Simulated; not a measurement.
## A failed many-body run on KSrCeSbO6 (F-43m)

Aim: the G0W0 gap of KSrCeSbO6 (F-43m). The first input has a fault.

Method: G0W0 on PBE, plane waves, PAW; PAW set soft_1.

In doubt: one-shot GW on d or f shells is unsure, so the values of those runs are not to be relied on.

## (1) Starting point

The structure is cubic, space group F-43m (No. 216). Conventional cell: a = 8.464 Å, b = 8.464 Å, c = 8.464 Å, α = 90.00°, β = 90.00°, γ = 90.00°. Nearest to K lie 12 O at 2.99 Å. Nearest to Sr lie 12 O at 2.99 Å. Ce has 6 O at 2.22 Å nearest. Nearest to Sb lie 6 O at 2.01 Å. O has 1 Sb at 2.01 Å and 1 Ce at 2.22 Å and 2 Sr at 2.99 Å and 2 K at 2.99 Å nearest. Farther neighbours and most contacts between anions are not listed.

The cell and positions are those that the Materials Project relaxed with its own functionals (PBE, PBE+U or r2SCAN), kept fixed. Spin-orbit coupling is left out unless a step names it.

## (2) First try

input.yaml reads:

```yaml
crystal:
  lattice:
    - [0.0, 4.23216437, 4.23216437]
    - [4.23216437, 0.0, 4.23216437]
    - [4.23216437, 4.23216437, 0.0]
  atoms:
    - { symbol: K, position: [0.75, 0.75, 0.75] }
    - { symbol: Sr, position: [0.25, 0.25, 0.25] }
    - { symbol: Ce, position: [0.0, 0.0, 0.0] }
    - { symbol: Sb, position: [0.5, 0.5, 0.5] }
    - { symbol: O, position: [0.73740685, 0.26259315, 0.26259315] }
    - { symbol: O, position: [0.26259315, 0.73740685, 0.73740685] }
    - { symbol: O, position: [0.73740685, 0.73740685, 0.26259315] }
    - { symbol: O, position: [0.26259315, 0.26259315, 0.73740685] }
    - { symbol: O, position: [0.26259315, 0.73740685, 0.26259315] }
    - { symbol: O, position: [0.73740685, 0.26259315, 0.73740685] }
kpoints:
  mp_grid: { grid: [2, 2, 2] }
hamiltonian:
  xc: pbe
  pseudopotentials: { kind: paw, paw: { folder: soft_1 } }
scf:
  occupations: { method: fixed }
  max_iter: 2
gw:
  n_empty_bands: 159
  ecut_chi: 60
  qp_bands: [v3, c3]
  qp_kpoints: band_edges
  screening: { model: contour_deformation }
```

Started as:

```
$ dft run input.yaml --threads 2 --pin off --max-ram 92160MiB --backend cuda --events-out ev --progress --plain --runs-dir out --devices 1 --max-vram 13GiB
```

Numbers of over 12 decimals in the logs are rounded to 6 here.

Log:

```text
GPUs: using 1 of 1 available (devices: 1).
Engine: dft, x86_64-unknown-linux-gnu
Pseudopotentials: kind: paw
Pseudopotential: K, paw, valence charge 9, recommended cutoff 420 eV (normal), soft_1/K.paw
Pseudopotential: Sr, paw, valence charge 10, recommended cutoff 420 eV (normal), soft_1/Sr.paw
Pseudopotential: Ce, paw, valence charge 12, recommended cutoff 420 eV (normal), soft_1/Ce.paw
Pseudopotential: Sb, paw, valence charge 15, recommended cutoff 420 eV (normal), soft_1/Sb.paw
Pseudopotential: O, paw, valence charge 6, recommended cutoff 420 eV (normal), soft_1/O.paw
Functional definition: PBE
  parameter kappa = 0.804
  parameter beta = 0.066725
  exchange = pbe_x(kappa = kappa, mu = beta*pi^2/3)
  correlation = pbe_c(beta = beta)
device memory: the entry about to start is reckoned to put 2.5 GiB on a device that reports 62.4 GiB free (of which the cap on the GPU budget leaves the run 13.0 GiB)
GPU FFT provider: cuFFT
GPU libraries: cuBLAS 13.8.2, cuFFT 12.4.0, cuSOLVER 12.3.4
Crystal: 10 atoms, lattice volume = 151.606 Å³
Basis set: ecut = 420 eV, 2975 PW (Γ)
Bands: 51, of which v1, the nominal top of the filled ones, is band 41 counted from 1 (40 counted from 0)
Symmetry: 24 space group operations
Space group: F-43m (ITA 216), of the structure as read, at distance tolerance 5.3e-5 Å
k-points: 3 of 8
Non-local potential: K, projectors of the file, l = 0: 3, l = 1: 2, l = 2: 2
Non-local potential: Sr, projectors of the file, l = 0: 3, l = 1: 2, l = 2: 2
Non-local potential: Ce, projectors of the file, l = 0: 3, l = 1: 2, l = 2: 2, l = 3: 3
Non-local potential: Sb, projectors of the file, l = 0: 2, l = 1: 2, l = 2: 2, l = 3: 1
Non-local potential: O, projectors of the file, l = 0: 2, l = 1: 2, l = 2: 1
PAW form: soft (Blöchl's): semilocal exchange-correlation on the pseudo side does not see the compensation charge
PAW one-centre angular grid: K, 110 points (default); XC on 64 Gauss nodes
PAW one-centre angular grid: Sr, 110 points (default); XC on 64 Gauss nodes
PAW one-centre angular grid: Ce, 590 points (default); XC on 64 Gauss nodes
PAW one-centre angular grid: Sb, 590 points (default); XC on 64 Gauss nodes
PAW one-centre angular grid: O, 110 points (default); XC on 64 Gauss nodes
Initial density: superposition of atomic densities (chi_scale 0.1, normalization cell, long waves kept (reshape's long-wave potential 0.01 eV rms))
Initial wavefunctions: pseudopotential atomic-orbital guess
GPU buffer pool allocated for 91125 grid points (all kernels)
GPU transforms: local potential and band sums: pruned to the plane-wave sphere, on 45×45×45
Functional: x = pbe(κ = 0.804, μ = 0.219515), c = pbe(β = 0.066725)
SCF iter   1: F=—  HF=-21561.944838 eV  |F-HF|=—  |Δ(HF+E_count)|=         —  Δρ=2.17e-1  dr2=1.35e2  ethr=3.10e-3  ⟨swp⟩=14.0  Hψ=1909  notcnv=0
preconditioner: auto → Resta (q_TF=auto, 2.463 Å⁻¹)  ε∞=5.4  [insulator: Δε(μ)=0.000 eV  Ē_g=12.489 eV  n_scr=50 (ndim 8)  ℏωp=26.3 eV  f_vac=0.000  ε∞_Penn≈5.4]
SCF iter   2: F=—  HF=-21577.147523 eV  |F-HF|=—  |Δ(HF+E_count)|=    1.52e1  Δρ=1.73e-1  dr2=5.03e1  ethr=3.10e-3  ⟨swp⟩=18.0  Hψ=2166  notcnv=0
Error: did not converge after 2 iterations: dr2 = 5.03e1 (threshold 1.00e-7), under the density mixer `msr1`, which `scf.mixing.algorithm: auto` chose by the deck's other keys (type `scf.mixing.algorithm: msr1` to keep it); at k-index 0, counted from 0 in this SCF's own list of k-points, the highest band that the last eigensolve's fill by count filled, 6.246704 eV, and the lowest that it left empty, 11.228516 eV, lay [...]
```

The job ended after 7.6 s (1 × NVIDIA H100 80GB HBM3 (shared by 6 runs) with 2 threads of AMD EPYC 7R13 (Zen 3), shared host; peak memory 0.89 GiB).

**What went wrong?**

The run stopped without converging, so none of its numbers is a property of the system.

The program's message: “Error: did not converge after 2 iterations: dr2 = 5.03e1 (threshold 1.00e-7), under the density mixer `msr1`, which `scf.mixing.algorithm: auto` chose by the deck's other keys (type `scf.mixing.algori …”

The fault: too few SCF iterations. The ground state must converge before anything is built on it.

## (3) A better input

Now the one-shot GW correction: screening in the RPA, then the self-energy of the levels asked for. This step takes PAW set soft_1 files.

input.yaml: that of step 2 with these lines changed.

```diff
@@ -17,3 +17,3 @@
 kpoints:
-  mp_grid: { grid: [2, 2, 2] }
+  mp_grid: { grid: [4, 4, 4] }
 hamiltonian:
@@ -23,6 +23,5 @@
   occupations: { method: fixed }
-  max_iter: 2
 gw:
-  n_empty_bands: 159
-  ecut_chi: 60
+  n_empty_bands: 632
+  ecut_chi: 150.0
   qp_bands: [v3, c3]
```

Log:

```text
GPUs: using 1 of 1 available (devices: 1).
[...]
GPU FFT provider: cuFFT
GPU libraries: cuBLAS 13.8.2, cuFFT 12.4.0, cuSOLVER 12.3.4
Crystal: 10 atoms, lattice volume = 151.606 Å³
Basis set: ecut = 420 eV, 2975 PW (Γ)
Bands: 51, of which v1, the nominal top of the filled ones, is band 41 counted from 1 (40 counted from 0)
[... 1 set-up line left out ...]
[...]
k-points: 8 of 64 (time reversal used)
[...]
GPU buffer pool allocated for 91125 grid points (all kernels)
[...]
SCF iter   1: F=—  HF=-21561.886313 eV  |F-HF|=—  |Δ(HF+E_count)|=         —  Δρ=1.80e-1  dr2=9.85e1  ethr=3.10e-3  ⟨swp⟩=4.9  Hψ=1569  notcnv=0  defer=50
[...]
SCF iter  13: F=-21556.068586 eV  HF=-21556.068586 eV  |F-HF|=3.07e-8  |Δ(HF+E_count)|=   1.09e-7  Δρ=3.73e-6  dr2=2.94e-8  ethr=1.22e-10  ⟨swp⟩=12.9  Hψ=1869  notcnv=0
SCF 1 converged in 13 iterations: F = -21556.068586 eV  dr2 = 2.94e-8
[...]
2    39      7.3938   -25.7235     4.5583   -20.6339  0.7005     6.8540     6.8625  root
     2    40      7.4216   -25.5989     4.3640   -20.6603  0.7164     6.8381     6.8471  root
[...]
2    42      9.7963   -22.6031   -12.9744   -37.5776  0.5669    12.1119    11.7964  root ?
     2    43      9.9756   -24.0078   -10.8744   -36.8850  0.5985    12.2780    11.9784  root ?
[...]
6    41      7.8260   -25.8549     4.7450   -20.5155  0.7132     7.2224     7.2317  root
[...]
6    44     10.0188   -23.6495   -12.1512   -37.7055  0.5730    12.3040    11.9236  root ?
     7    39      6.8237   -24.9529     4.6206   -19.6811  0.7059     6.1567     6.1726  root
     7    40      7.4473   -25.3753     4.6086   -20.1508  0.7125     6.8206     6.8315  root
     7    41      7.5346   -25.5669     4.6587   -20.3134  0.7092     6.9297     6.9399  root
     7    42      9.8003   -22.6404   -12.9919   -37.6341  0.5664    12.1169    11.8021  root ?
     7    43     10.0292   -23.5910   -12.1695   -37.6553  0.5720    12.3035    11.9241  root ?
     7    44     10.0610   -23.7060   -12.1678   -37.7645  0.5705    12.3285    11.9518  root ?
[key lines of the parts left out:]
SCF converged after 13 iterations
Free energy (F): -21556.068586 eV
Fermi energy:    7.865832 eV
```

Elapsed: 32 s, on 1 × NVIDIA H100 80GB HBM3 (shared by 6 runs) with 2 threads; peak memory 2 GiB.

Numbers from this step:

- bands summed: 673
- RPA ε∞ on this mesh (eigenvalues): 4.527, 4.527, 4.527
- plane waves in the screening matrix: 609
- q-points in the mesh: 64
- G0W0 gap on the mesh: 4.504 eV
- k of the valence top: 0, 0, 0
- k of the conduction bottom: 0, 0, 0
- starting gap on the mesh: 1.923 eV
- Z at the valence top: 0.7135
- Z at the conduction bottom: 0.5678
- least direct G0W0 gap on the computed points: 4.504 eV

The gap on the mesh goes from 1.92 eV to 4.50 eV, a correction of +2.58 eV. The program marks an edge row as in doubt. Between the two edge states, bare exchange in place of the xc potential would open the gap by 20.28 eV, and correlation takes back 17.70 eV.

## (4) Results

* first try: not converged after 7.6 s
* better run: G0W0 gap on the mesh 4.50 eV (4×4×4 mesh, 632 empty bands, screening to 150 eV, PAW set soft_1 files)

What this shows: The second run differs in: mesh, empty bands, screening cutoff (eV) and iteration cap. Bands and cutoff are finite, so the gap is not at the basis limit. The miss can reach some tenths of an eV and take either sign; the mesh is an error of its own. Empty 4f levels lie among the conduction bands. Their place in the start is unsure; it enters the screening, and the edge itself where they lie low. The runs have no spin polarisation. For a closed low-spin shell that is the natural state; where a d or f shell is open it is a constraint, and the gap is then not the crystal's own. The compound holds f electrons or empty f levels, where one-shot G0W0 is unsure. The many-body steps are scalar-relativistic: spin-orbit coupling is not in them. The program marks a band-edge row as in doubt, so the gap is less sure than its digits.

[Paths, hosts, dates, memory and timing lines, banners, echoed tables and standing remarks are left out of the program output.]

[Logs are printed without paths, hosts, clocks, repeated set-up lines and the standing remarks that a program may print on its own settings, such as how far it seeks lower states.]

[Runs of the session that timed out or met a known fault of the program may be left out.]

[Cells called generated may have been cut or substituted from an entry of the Crystallography Open Database or the Materials Project.]

[Hosts, paths, dates, database ids (printed as entryN), source tags and the programs' standing remarks are cut or masked in the printed files.]
